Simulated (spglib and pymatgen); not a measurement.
A powder of Er$_{2}$Al$_{4}$CoGe$_{2}$ is tetragonal.

Simulated powder pattern, Cu Kα, λ = 1.54184 Å (kinematic, ideal powder, no thermal factors, no anomalous dispersion; the 18 strongest lines at most, above 1 %, up to 2θ = 90°):

| 2θ (°) | I/Imax (%) |
|---|---|
| 9.11 | 67 |
| 22.11 | 23 |
| 27.55 | 36 |
| 30.76 | 71 |
| 31.69 | 59 |
| 32.15 | 63 |
| 37.03 | 21 |
| 41.77 | 100 |
| 44.06 | 59 |
| 52.76 | 24 |
| 55.29 | 24 |
| 56.74 | 15 |
| 58.87 | 22 |
| 64.08 | 19 |
| 72.76 | 12 |
| 73.51 | 12 |
| 74.51 | 13 |
| 79.45 | 29 |

Question: Assign Miller indices and find the cell.

Answer: Centring I, a = b = 4.110 Å, c = 19.423 Å, α = β = γ = 90.00°. Lines: 9.11° (002), 22.11° (101), 27.55° (006), 30.76° (110), 31.69° (105), 32.15° (112), 37.03° (008), 41.77° (116), 44.06° (200), 52.76° (206), 55.29° (215), 56.74° (1 0 11), 58.87° (208), 64.08° (220), 72.76° (310), 73.51° (312), 74.51° (2 1 11), 79.45° (316). The structure behind the pattern has space group I4/mmm (No. 139); the lines alone need not fix it.

Coordinates from mp-1205974 of the Materials Project (computed, not measured). Analysis: spglib and pymatgen, 0.01 Å.
